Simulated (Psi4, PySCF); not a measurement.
C₄H₉O₂, charge +1, singlet, geometry from GFN2-xTB, atoms displaced at random by about 0.03 Å a coordinate. Base run: PySCF with R2SCAN/STO-3G, gradient.

PySCF was given this input:
```python
from pyscf import gto, scf, dft

mol = gto.Mole()
mol.atom = '''
    C     2.42595259   -1.01062701   -0.18441025
    C     1.43406968   -0.09917899    0.39412078
    O     0.14931905   -0.31972215   -0.30286894
    C    -0.87728227    0.29818521    0.00783261
    C    -2.17158966   -0.06417641   -0.71702754
    O    -0.84805374    1.22440312    0.84252101
    H     2.17827439   -2.09853065   -0.08704274
    H     2.47187627   -0.80133984   -1.32442520
    H     3.41819223   -0.83838174    0.19429148
    H     1.26254407   -0.27376498    1.47607095
    H     1.69358623    0.99668911    0.28216994
    H    -1.99449107   -0.87287345   -1.39597059
    H    -2.50896494    0.79177919   -1.24109523
    H    -2.95903095   -0.36603801   -0.00664581
    H    -1.70250371    1.76157845    1.05992638
'''
mol.basis = 'sto-3g'
mol.charge = 1
mol.verbose = 4
mol.build()

mf = dft.RKS(mol)
mf.xc = 'r2scan'
mf.kernel()
g = mf.nuc_grad_method()
grad = g.kernel()
```

Programs used: Psi4, PySCF; a row that names a program was run with it.

The coordinate followed is x of atom 8.

The base run was repeated with changes; each row names its change, and settings that it needs were set with it.

| change | dE/dx (Eh/bohr) | net force (Eh/bohr) |
|---|---|---|
| base | -0.001550 | 0.001223 |
| finite difference step (bohr) = 1e-5; conv_tol = 1e-11 | -0.001559 | - |
| finite difference step (bohr) = 0.01; conv_tol = 1e-11 | -0.001559 | - |
| grids.level = 5; grid_response = off | -0.001552 | 0.001141 |
| code = psi4 | -0.001553 | 0.000547 |
| finite difference step (bohr) = 1e-4; conv_tol = 1e-11 | -0.001559 | - |
| grid_response = on | -0.001559 | 0.000000 |
| grids.level = 1; grid_response = off | -0.001543 | 0.006709 |
| finite difference step (bohr) = 0.05; conv_tol = 1e-11 | -0.001555 | - |
| grids.level = 1; grid_response = on | -0.001586 | 0.000000 |
| finite difference step (bohr) = 0.2; conv_tol = 1e-11 | -0.001487 | - |
| finite difference step (bohr) = 1e-3; conv_tol = 1e-11 | -0.001559 | - |

The net force is zero for an exact gradient.
